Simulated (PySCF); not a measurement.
BH3Na, SMILES [BH3-][Na], charge -1.

Coordinates come from a B3LYP-D3(BJ)/def2-TZVPD optimisation.

These are r2SCAN/def2-TZVPD (PySCF) values and carry that method's errors.

Symmetry labels are those of the subgroup Cs that the program uses (full group C3v).

Q: List the valence orbital energies around the gap with their symmetry. (An estimate is asked for; the answer gives what the named calculation found.)

A: 
```tsv
orbital	symmetry	energy (eV)
HOMO−7	A'	-54.35
HOMO−6	A"	-24.99
HOMO−5	A'	-24.99
HOMO−4	A'	-24.96
HOMO−3	A'	-7.98
HOMO−2	A"	-3.64
HOMO−1	A'	-3.64
HOMO	A'	0.84
LUMO	A'	1.77
LUMO+1	A"	2.41
LUMO+2	A'	2.41
LUMO+3	A'	2.56
```
